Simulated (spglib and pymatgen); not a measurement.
This cell was written in a non-standard basis with a shifted origin.

```
LiTb(CuP)2
1.0
    0.00000     0.00000     6.60099
    5.94619    -3.43304     0.00000
   -1.98206     3.43304     0.00000
Cu Li P Tb
2 1 2 1
Cartesian
  1.31288  -0.29078   0.90757
  5.27697  -2.57945   3.12735
  3.29492  -1.43511   2.01746
  5.27697  -2.57945   0.46016
  1.31288  -0.29078   3.57477
  3.29492  -1.43511   5.31796
```

### Question
Reduce this cell to its standard setting and name the space group.

### Answer
Trigonal, point group -3m, Pearson symbol hP6; the primitive cell holds 6 atoms. Sites, in one of the equivalent choices of origin:

Space group P-3m1 (No. 164); a = b = 3.964 Å, c = 6.601 Å, α = β = 90.00°, γ = 120.00°

| atom | site | symmetry | x | y | z |
|---|---|---|---|---|---|
| Li | 1b | -3m. | 0.0000 | 0.0000 | 0.5000 |
| Tb | 1a | -3m. | 0.0000 | 0.0000 | 0.0000 |
| Cu | 2d | 3m. | 0.6667 | 0.3333 | 0.3319 |
| P | 2d | 3m. | 0.3333 | 0.6667 | 0.2641 |

Structure: Materials Project mp-8220, relaxed with DFT. (spglib and pymatgen; tolerance 0.01 Å.)
